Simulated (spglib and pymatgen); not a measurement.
Space group I4₁md (No. 109); a = b = 4.232 Å, c = 14.946 Å, α = β = γ = 90.00°

| atom | site | symmetry | x | y | z |
|---|---|---|---|---|---|
| Eu | 4a | 2mm. | 0.0000 | 0.0000 | 0.2495 |
| As | 4a | 2mm. | 0.0000 | 0.0000 | 0.8315 |
| Pt | 4a | 2mm. | 0.0000 | 0.0000 | 0.6660 |

**Question.** Expand the sites to the full conventional cell.

**Answer.** 12 atoms, in fractional coordinates:

```csv
atom,x,y,z
Eu,0.0000,0.0000,0.2495
Eu,0.0000,0.5000,0.4995
Eu,0.5000,0.0000,0.9995
Eu,0.5000,0.5000,0.7495
As,0.0000,0.0000,0.8315
As,0.0000,0.5000,0.0815
As,0.5000,0.0000,0.5815
As,0.5000,0.5000,0.3315
Pt,0.0000,0.0000,0.6660
Pt,0.0000,0.5000,0.9160
Pt,0.5000,0.0000,0.4160
Pt,0.5000,0.5000,0.1660
```

The structure is the DFT-relaxed one (GGA, GGA+U or r2SCAN) of Materials Project entry mp-20732. Worked out with spglib and pymatgen to 0.01 Å.
